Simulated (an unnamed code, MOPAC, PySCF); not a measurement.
Species: C2HN2, net charge 1, singlet state. SMILES: N#CC#[NH+]
Geometry from a B3LYP-D3(BJ)/def2-TZVP (unnamed code) optimisation:
```xyz
5

N      0.0000     0.0000    -1.7202
C      0.0000     0.0000    -0.5819
C      0.0000     0.0000     0.7831
N      0.0000     0.0000     1.9386
H      0.0000     0.0000    -2.7359
```
Charge +1, spin multiplicity 1.

Unscaled harmonic wavenumbers (cm⁻¹) in rising order, each level at the stationary point that it reaches from this structure (no distance between atoms moves by over 0.3 Å); the order of modes can differ between levels, and a negative number is imaginary. B3LYP-D3(BJ)/def2-TZVP (PySCF, at the structure above): 222, 222, 549, 549, 596, 596, 897, 2281, 2451, 3594.

AM1 (MOPAC): 289, 289, 657, 657, 750, 750, 1039, 2435, 2619, 3340. Zero-point energy 18.3 against 17.1 kcal/mol; where all levels lie over 400 cm⁻¹, the wavenumbers are on average 1.142 times those of B3LYP-D3(BJ)/def2-TZVP.

PM3 (MOPAC): 276, 276, 635, 635, 746, 746, 1002, 2322, 2544, 3460. Zero-point energy 18.1 against 17.1 kcal/mol; where all levels lie over 400 cm⁻¹, the wavenumbers are on average 1.119 times those of B3LYP-D3(BJ)/def2-TZVP.

PM6 (MOPAC): 272, 272, 642, 642, 761, 761, 947, 2251, 2390, 2672. Zero-point energy 16.6 against 17.1 kcal/mol; where all levels lie over 400 cm⁻¹, the wavenumbers are on average 1.081 times those of B3LYP-D3(BJ)/def2-TZVP.

B3LYP/6-31G* (unnamed code): 226, 226, 548, 548, 586, 586, 902, 2288, 2462, 3646. Zero-point energy 17.2 against 17.1 kcal/mol; where all levels lie over 400 cm⁻¹, the wavenumbers are on average 0.999 times those of B3LYP-D3(BJ)/def2-TZVP.
